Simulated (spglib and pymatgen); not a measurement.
This cell was written in a non-standard basis with a shifted origin.

```
CELL_PARAMETERS angstrom
      2.95909     4.38908    -7.93550
     -9.38660     0.76555     8.38973
     10.89801     0.74163    -4.10637
ATOMIC_POSITIONS crystal
  Er 0.19134 0.82858 0.98727
  Er 0.19134 0.82858 0.48727
  In 0.69134 0.32858 0.86223
  In 0.69134 0.32858 0.11231
  In 0.94142 0.57866 0.61231
  In 0.44126 0.07850 0.36223
  Ni 0.04888 0.18612 0.05047
  Ni 0.69134 0.57634 0.91160
  Ni 0.33380 0.47104 0.92407
  Ni 0.69134 0.08082 0.06294
  Ni 0.69134 0.82858 0.98727
  Ni 0.04448 0.92948 0.41160
  Ni 0.33820 0.22320 0.05846
  Ni 0.92248 0.05972 0.78161
  Ni 0.33820 0.72768 0.56294
  Ni 0.69134 0.82858 0.48727
  Ni 0.04448 0.43396 0.91608
  Ni 0.46020 0.59744 0.19293
  Ni 0.69134 0.57634 0.55846
  Ni 0.04888 0.18612 0.28161
  Ni 0.33380 0.47104 0.69293
  Ni 0.46020 0.59744 0.55047
  Ni 0.69134 0.08082 0.41608
  Ni 0.92248 0.05972 0.42407
```

**Question.** What is the symmetry of this crystal? Give space group, standard cell and sites.

**Answer.** Tetragonal, point group 4/mmm, Pearson symbol tP24; the primitive cell holds 24 atoms. Sites, in one of the equivalent choices of origin:

Space group P4/mbm (No. 127); a = 8.2516 Å, b = 8.2516 Å, c = 4.7857 Å, α = 90.00°, β = 90.00°, γ = 90.00°

```json
[
 {"atom": "Er", "site": "2a", "symmetry": "4/m..", "x": "0.0000", "y": "0.0000", "z": "0.0000"},
 {"atom": "In", "site": "4g", "symmetry": "m.2m", "x": "0.3750", "y": "0.1250", "z": "0.0000"},
 {"atom": "Ni", "site": "2c", "symmetry": "m.mm", "x": "0.0000", "y": "0.5000", "z": "0.5000"},
 {"atom": "Ni", "site": "8j", "symmetry": "m..", "x": "0.2057", "y": "0.0632", "z": "0.5000"},
 {"atom": "Ni", "site": "8k", "symmetry": "..m", "x": "0.1766", "y": "0.3234", "z": "0.2478"}
]
```

The structure is the DFT-relaxed one (GGA, GGA+U or r2SCAN) of Materials Project entry mp-1190745. (spglib and pymatgen; tolerance 0.01 Å.)
